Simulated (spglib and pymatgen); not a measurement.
Simulated powder pattern, Fe Kα, λ = 1.93735 Å (kinematic, ideal powder, no thermal factors, no anomalous dispersion; the 14 strongest lines at most, above 1 %, up to 2θ = 90°):

```csv
2θ (°),I/Imax (%)
34.43,3.4
49.48,47
55.80,100
61.67,96
```

Pick the candidate that matches the pattern.
A. V6CoNi, Pm-3 (No. 200), a = b = c = 4.6293 Å, α = β = γ = 90.00°
B. ZrCoNi, Imma (No. 74), a = 4.8600 Å, b = 4.9364 Å, c = 6.9367 Å, α = β = γ = 90.00°
C. Zr4CoNi, I422 (No. 97), a = b = 6.3766 Å, c = 5.3743 Å, α = β = γ = 90.00°
D. TaVCo, Amm2 (No. 38), a = 8.0902 Å, b = 4.9531 Å, c = 8.2925 Å, α = β = γ = 90.00°

A, V6CoNi, Pm-3 (No. 200), a = b = c = 4.6293 Å, α = β = γ = 90.00°

Other candidates: Zr4CoNi, DFT-relaxed, Materials Project mp-1215379; TaVCo, DFT-relaxed, Materials Project mp-1217850; ZrCoNi, DFT-relaxed, Materials Project mp-1215275.

Structure: Materials Project mp-1216439, relaxed with DFT. Worked out with spglib and pymatgen to 0.01 Å.
